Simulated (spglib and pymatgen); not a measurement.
```cif
data_H6CaO16S4
_chemical_formula_sum 'Ca1 H6 S4 O16'
_space_group_name_H-M_alt 'P-1'
_space_group_IT_number 2
_space_group_name_Hall '-P 1'
_cell_length_a 5.49317
_cell_length_b 7.88285
_cell_length_c 8.76211
_cell_angle_alpha 88.346
_cell_angle_beta 76.634
_cell_angle_gamma 80.246
loop_
_atom_site_label
_atom_site_type_symbol
_atom_site_symmetry_multiplicity
_atom_site_Wyckoff_symbol
_atom_site_fract_x
_atom_site_fract_y
_atom_site_fract_z
_atom_site_occupancy
Ca1 Ca 1 a 0.00000 0.00000 0.00000 1
H1 H 2 i 0.31410 0.52850 0.19980 1
H2 H 2 i 0.28110 0.47470 0.67090 1
H3 H 2 i 0.27890 0.03050 0.39130 1
S1 S 2 i 0.53230 0.17830 0.76460 1
S2 S 2 i 0.06500 0.33770 0.26050 1
O1 O 2 i 0.49680 0.63350 0.26320 1
O2 O 2 i 0.68500 0.09880 0.60060 1
O3 O 2 i 0.28860 0.11770 0.80280 1
O4 O 2 i 0.31480 0.87080 0.12000 1
O5 O 2 i 0.95570 0.24260 0.16180 1
O6 O 2 i 0.22960 0.24150 0.35100 1
O7 O 2 i 0.14780 0.54830 0.62100 1
O8 O 2 i 0.20860 0.46270 0.14770 1
```

### Question
Do the factor-group analysis of the Γ-point phonons.

### Answer
Point group -1, 27 atoms in the primitive cell, 81 modes. Γ = 39Ag + 42Au. Acoustic: 3Au. IR active: 39Au. Raman active: 39Ag. Silent: none. (Labels as in phonopy's character tables, standard setting.)

### Question
Which tensor components does the point group allow?

### Answer
```
Item                                                                                                                                                 Value
------------------------  --------------------------------------------------------------------------------------------------------------------------------
Point group                                                                                                                                             -1
Centre of inversion                                                                                                                                    yes
Chiral (Sohncke) group                                                                                                                                  no
Spontaneous polarisation                                                                                                                         forbidden
Dielectric tensor                                                                                     6 independent; non-zero ε11, ε22, ε33, ε23, ε13, ε12
Piezoelectric tensor                                                                                                                              all zero
Elastic tensor            21 independent; non-zero C11, C12, C13, C14, C15, C16, C22, C23, C24, C25, C26, C33, C34, C35, C36, C44, C45, C46, C55, C56, C66
```

(Cartesian frame: a along x, b in the xy plane; Voigt indices.)

Coordinates from mp-1193655 of the Materials Project (computed, not measured). Worked out with spglib and pymatgen to 0.01 Å.
